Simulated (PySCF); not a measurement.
HMoO, SMILES [OH][Mo] (connectivity only; charge and spin as stated), neutral, multiplicity 6.

Coordinates come from a PBE-D3(BJ)/def2-TZVPD optimisation. The multiplicity is an assumed one; other spin states were not compared. The def2 effective core potentials stand for the cores of Mo; spin–orbit coupling is left out.

The numbers are results of TDA-CAM-B3LYP/def2-TZVPD run with PySCF 2.14.0, not measurements.

Vertical excitations. Isolated molecule, no solvent.

```json
[
 {"state": "root 1", "energy (eV)": "1.34", "λ (nm)": "927", "f": "0.004", "main pairs": "α HOMO−1→LUMO 93 %"},
 {"state": "root 2", "energy (eV)": "1.73", "λ (nm)": "716", "f": "0.006", "main pairs": "α HOMO−2→LUMO 84 %"},
 {"state": "root 3", "energy (eV)": "2.04", "λ (nm)": "607", "f": "0.027", "main pairs": "α HOMO→LUMO 79 %"},
 {"state": "root 4", "energy (eV)": "2.17", "λ (nm)": "571", "f": "0.000", "main pairs": "α HOMO−3→LUMO 94 %"},
 {"state": "root 5", "energy (eV)": "2.18", "λ (nm)": "568", "f": "0.002", "main pairs": "α HOMO−4→LUMO 89 %"},
 {"state": "root 6", "energy (eV)": "3.39", "λ (nm)": "366", "f": "0.000", "main pairs": "α HOMO−1→LUMO+1 94 %"},
 {"state": "root 7", "energy (eV)": "3.62", "λ (nm)": "343", "f": "0.014", "main pairs": "α HOMO−1→LUMO+2 65 %, α HOMO−2→LUMO+1 22 %"},
 {"state": "root 8", "energy (eV)": "3.84", "λ (nm)": "323", "f": "0.130", "main pairs": "α HOMO→LUMO+1 72 %, α HOMO−4→LUMO+1 16 %"},
 {"state": "root 9", "energy (eV)": "3.93", "λ (nm)": "315", "f": "0.079", "main pairs": "α HOMO→LUMO+2 56 %, α HOMO−2→LUMO+2 23 %, α HOMO−3→LUMO+1 16 %"},
 {"state": "root 10", "energy (eV)": "4.05", "λ (nm)": "306", "f": "0.006", "main pairs": "α HOMO−2→LUMO+2 53 %, α HOMO−3→LUMO+1 35 %"}
]
```
Unrestricted roots are not spin-pure.
